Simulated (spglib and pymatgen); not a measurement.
## DyAgSn: one structure

This cell was written in a non-standard basis with a shifted origin.

```yaml
crystal:
  lattice:
    - [-2.34739, 4.06580, -7.41141]
    - [2.34739, 4.06580, -7.41141]
    - [4.69478, 0.00000, -7.41141]
  atoms:
    - { symbol: Ag, position: [0.62247, 0.87179, 0.79152] }
    - { symbol: Ag, position: [0.45580, 0.37179, 0.95818] }
    - { symbol: Dy, position: [0.60499, 0.55593, 0.44071] }
    - { symbol: Dy, position: [0.10499, 0.05593, 0.94071] }
    - { symbol: Sn, position: [0.21846, 0.27580, 0.38751] }
    - { symbol: Sn, position: [0.05179, 0.77580, 0.55417] }
```

**Question.** Determine the space group and list the independent atoms.

**Answer.** Hexagonal, point group 6mm, Pearson symbol hP6; the primitive cell holds 6 atoms. Sites, in one of the equivalent choices of origin:

Space group P6₃mc (No. 186); a = b = 4.695 Å, c = 7.411 Å, α = β = 90.00°, γ = 120.00°

```csv
atom,site,symmetry,x,y,z
Dy,2a,3m.,0.0000,0.0000,0.2241
Ag,2b,3m.,0.3333,0.6667,0.0400
Sn,2b,3m.,0.3333,0.6667,0.4440
```

Coordinates from mp-21198 of the Materials Project (computed, not measured). Worked out with spglib and pymatgen to 0.01 Å.
